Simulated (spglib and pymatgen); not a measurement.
## CeB2Ir3: a form to analyse

Data:

```yaml
crystal:
  lattice:
    - [5.56913, 0.00000, 0.00000]
    - [-2.78456, 4.82301, 0.00000]
    - [0.00000, 0.00000, 3.04933]
  atoms:
    - { symbol: Ce, position: [0.00000, 0.00000, 0.00000] }
    - { symbol: B, position: [0.66667, 0.33333, 0.00000] }
    - { symbol: B, position: [0.33333, 0.66667, 0.00000] }
    - { symbol: Ir, position: [0.50000, 0.50000, 0.50000] }
    - { symbol: Ir, position: [0.00000, 0.50000, 0.50000] }
    - { symbol: Ir, position: [0.50000, 0.00000, 0.50000] }
```

**Question.** Find the space group, the conventional cell and the occupied Wyckoff positions.

**Answer.** Hexagonal, point group 6/mmm, Pearson symbol hP6; the primitive cell holds 6 atoms. Sites, in one of the equivalent choices of origin:

Space group P6/mmm (No. 191); a = b = 5.569 Å, c = 3.049 Å, α = β = 90.00°, γ = 120.00°

```
atom  site  symmetry       x       y       z
----  ----  --------  ------  ------  ------
Ce      1a     6/mmm  0.0000  0.0000  0.0000
B       2c      -6m2  0.3333  0.6667  0.0000
Ir      3g       mmm  0.5000  0.5000  0.5000
```

Coordinates from mp-11593 of the Materials Project (computed, not measured). By spglib and pymatgen, symprec 0.01 Å.
